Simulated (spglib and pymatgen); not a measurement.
A powder of SmCuSb2 is tetragonal.

Simulated powder pattern, Fe Kα, λ = 1.93735 Å (kinematic, ideal powder, no thermal factors, no anomalous dispersion; the 18 strongest lines at most, above 1 %, up to 2θ = 90°):

| 2θ (°) | I/Imax (%) |
|---|---|
| 28.19 | 5.2 |
| 33.64 | 9.1 |
| 34.35 | 18 |
| 36.87 | 3.4 |
| 38.61 | 14 |
| 42.90 | 24 |
| 43.48 | 100 |
| 45.39 | 9.3 |
| 53.13 | 42 |
| 59.85 | 5.0 |
| 64.22 | 17 |
| 64.37 | 6.0 |
| 64.81 | 6.1 |
| 70.57 | 12 |
| 72.40 | 9.7 |
| 78.46 | 14 |
| 82.52 | 6.5 |
| 88.00 | 15 |

Question: What lattice and cell parameters give these lines?

Answer: Centring P, a = b = 4.3323 Å, c = 10.0430 Å, α = β = γ = 90.00°. Lines: 28.19° (101), 33.64° (003), 34.35° (102), 36.87° (110), 38.61° (111), 42.90° (103), 43.48° (112), 45.39° (004), 53.13° (200), 59.85° (114), 64.22° (105), 64.37° (203), 64.81° (212), 70.57° (213), 72.40° (204), 78.46° (220), 82.52° (116), 88.00° (215). The structure behind the pattern has space group P4/nmm, origin choice 1 (No. 129); the lines alone need not fix it.

The structure is the DFT-relaxed one (GGA, GGA+U or r2SCAN) of Materials Project entry mp-1080116. By spglib and pymatgen, symprec 0.01 Å.
